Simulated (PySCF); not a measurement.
Gas-phase reaction: Ge₃H₈ + 3 H₂ + C₃H₄ (propyne) ⇌ 3 CH₃GeH₃

Computed with PySCF and rigid-rotor harmonic-oscillator thermochemistry at 1 bar. † marks an energy on the PBE0/def2-TZVP geometry and frequencies; other levels use their own. CCSD(T) freezes the core. All species are closed-shell singlets. Ge: all electrons, no relativistic terms. CCSD(T) isn't extrapolated to the basis-set limit. The harmonic model lacks anharmonicity and excited electronic states, which grow with temperature; levels with a mode under 35 cm⁻¹ are left out. Internal rotation in Ge₃H₈, CH₃GeH₃ is treated as a harmonic vibration of one conformer, which makes the entropy rough.

ΔH° and ΔS° at 298 K: CCSD(T)/def2-SVP† -302 kJ, -217 J/K; HF/def2-TZVP† -311 kJ, -217 J/K; M06-2X/def2-TZVP† -295 kJ, -217 J/K; PBE/def2-SVP -308 kJ, -220 J/K; PBE/def2-TZVP† -284 kJ, -217 J/K; PBE0/def2-QZVP† -318 kJ, -217 J/K.

Problem. With the heat capacities included, give log10 K (1 bar) at 600, 1200, 1400, 1600, 2000 K from CCSD(T)/def2-SVP†, HF/def2-TZVP†, M06-2X/def2-TZVP†, PBE/def2-SVP, PBE/def2-TZVP†, PBE0/def2-QZVP†.

Solution. 
```csv
T (K),CCSD(T)/def2-SVP†,HF/def2-TZVP†,M06-2X/def2-TZVP†,PBE/def2-SVP,PBE/def2-TZVP†,PBE0/def2-QZVP†
600,14.4,15.2,13.8,14.8,12.9,15.8
1200,0.4,0.9,0.1,0.6,-0.3,1.1
1400,-1.6,-1.2,-1.8,-1.4,-2.2,-1.0
1600,-3.1,-2.7,-3.3,-2.9,-3.6,-2.5
2000,-5.1,-4.9,-5.3,-5.0,-5.6,-4.7
```
